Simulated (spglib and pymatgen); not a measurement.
Simulated powder pattern, Fe Kα, λ = 1.93735 Å (kinematic, ideal powder, no thermal factors, no anomalous dispersion; the 14 strongest lines at most, above 1 %, up to 2θ = 90°):

```json
[
 {"2θ (°)": "8.80", "I/Imax (%)": "7.8"},
 {"2θ (°)": "42.39", "I/Imax (%)": "42"},
 {"2θ (°)": "42.80", "I/Imax (%)": "100"},
 {"2θ (°)": "48.70", "I/Imax (%)": "16"},
 {"2θ (°)": "53.65", "I/Imax (%)": "32"},
 {"2θ (°)": "57.15", "I/Imax (%)": "24"},
 {"2θ (°)": "57.96", "I/Imax (%)": "23"},
 {"2θ (°)": "60.87", "I/Imax (%)": "6.1"},
 {"2θ (°)": "67.31", "I/Imax (%)": "7.9"},
 {"2θ (°)": "70.65", "I/Imax (%)": "19"},
 {"2θ (°)": "79.01", "I/Imax (%)": "8.1"},
 {"2θ (°)": "82.92", "I/Imax (%)": "17"},
 {"2θ (°)": "85.81", "I/Imax (%)": "16"},
 {"2θ (°)": "88.38", "I/Imax (%)": "8.3"}
]
```

Q: To which candidate does the pattern belong?
A. CeGeRh, Pnma (No. 62), a = 7.1348 Å, b = 4.5090 Å, c = 7.3981 Å, α = β = γ = 90.00°
B. Ce3(GeRh)4, Immm (No. 71), a = 3.9988 Å, b = 4.2929 Å, c = 25.2661 Å, α = β = γ = 90.00°
C. BaGe3Rh, I4mm (No. 107), a = b = 4.5506 Å, c = 10.3015 Å, α = β = γ = 90.00°
D. Ce(Ge2Rh3)2, P-6m2 (No. 187), a = b = 7.1685 Å, c = 3.8384 Å, α = β = 90.00°, γ = 120.00°

A: B, Ce3(GeRh)4, Immm (No. 71), a = 3.9988 Å, b = 4.2929 Å, c = 25.2661 Å, α = β = γ = 90.00°

Other candidates: Ce(Ge2Rh3)2, DFT-relaxed, Materials Project mp-1103596; BaGe3Rh, DFT-relaxed, Materials Project mp-1070247; CeGeRh, DFT-relaxed, Materials Project mp-505282.

Structure: Materials Project mp-1206300, relaxed with DFT. (spglib and pymatgen; tolerance 0.01 Å.)
